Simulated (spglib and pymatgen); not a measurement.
Simulated powder pattern, Co Kα, λ = 1.79026 Å (kinematic, ideal powder, no thermal factors, no anomalous dispersion; the 14 strongest lines at most, above 1 %, up to 2θ = 90°):

| 2θ (°) | I/Imax (%) |
|---|---|
| 14.08 | 43 |
| 15.31 | 48 |
| 32.14 | 100 |
| 33.12 | 27 |
| 33.28 | 92 |
| 34.45 | 42 |
| 35.12 | 51 |
| 35.54 | 80 |
| 37.38 | 54 |
| 38.06 | 56 |
| 38.97 | 63 |
| 41.84 | 49 |
| 44.90 | 62 |
| 65.95 | 31 |

Problem. To which candidate does the pattern belong?
A) Ce3SiI3, I4₁32 (No. 214), a = b = c = 12.3979 Å, α = β = γ = 90.00°
B) NdSI, Pbca (No. 61), a = 7.0723 Å, b = 14.3678 Å, c = 7.3059 Å, α = β = γ = 90.00°
C) CeSI, Pbca (No. 61), a = 7.0993 Å, b = 14.5303 Å, c = 7.3613 Å, α = β = γ = 90.00°
D) CeNdI4, C2/c (No. 15), a = 10.1901 Å, b = 14.6092 Å, c = 7.6806 Å, α = γ = 90.00°, β = 128.08°

Solution. D, CeNdI4, C2/c (No. 15), a = 10.1901 Å, b = 14.6092 Å, c = 7.6806 Å, α = γ = 90.00°, β = 128.08°

Other candidates: CeSI, DFT-relaxed, Materials Project mp-680698; Ce3SiI3, DFT-relaxed, Materials Project mp-1214037; NdSI, DFT-relaxed, Materials Project mp-1209894.

Structure: Materials Project mp-570728, relaxed with DFT. Worked out with spglib and pymatgen to 0.01 Å.
